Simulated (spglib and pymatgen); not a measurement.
A powder of Ba$_{3}$CoRu$_{2}$O$_{9}$ is hexagonal.

Simulated powder pattern, Cu Kα, λ = 1.54184 Å (kinematic, ideal powder, no thermal factors, no anomalous dispersion; the 18 strongest lines at most, above 1 %, up to 2θ = 90°):

| 2θ (°) | I/Imax (%) |
|---|---|
| 25.77 | 21 |
| 30.70 | 58 |
| 30.83 | 100 |
| 36.14 | 18 |
| 37.97 | 7.9 |
| 40.60 | 17 |
| 44.06 | 34 |
| 48.08 | 7.8 |
| 48.22 | 13 |
| 54.74 | 23 |
| 54.83 | 19 |
| 58.34 | 10 |
| 61.18 | 7.4 |
| 64.23 | 18 |
| 70.08 | 7.6 |
| 72.87 | 9.9 |
| 88.76 | 6.8 |
| 89.38 | 10 |

Task: Index the lines and give the lattice centring and cell parameters.

Result: Centring P, a = 5.8003 Å, b = 5.8003 Å, c = 14.3002 Å, α = 90.00°, β = 90.00°, γ = 120.00°. Lines: 25.77° (1 0 -1 3), 30.70° (1 0 -1 4), 30.83° (1 1 -2 0), 36.14° (1 0 -1 5), 37.97° (2 0 -2 2), 40.60° (2 0 -2 3), 44.06° (2 0 -2 4), 48.08° (1 0 -1 7), 48.22° (2 0 -2 5), 54.74° (2 1 -3 4), 54.83° (3 0 -3 0), 58.34° (2 1 -3 5), 61.18° (1 0 -1 9), 64.23° (2 2 -4 0), 70.08° (2 0 -2 9), 72.87° (3 1 -4 4), 88.76° (1 1 -2 12), 89.38° (4 1 -5 0). The structure behind the pattern has space group P6₃/mmc (No. 194); the lines alone need not fix it.

Coordinates from mp-19058 of the Materials Project (computed, not measured). Worked out with spglib and pymatgen to 0.01 Å.
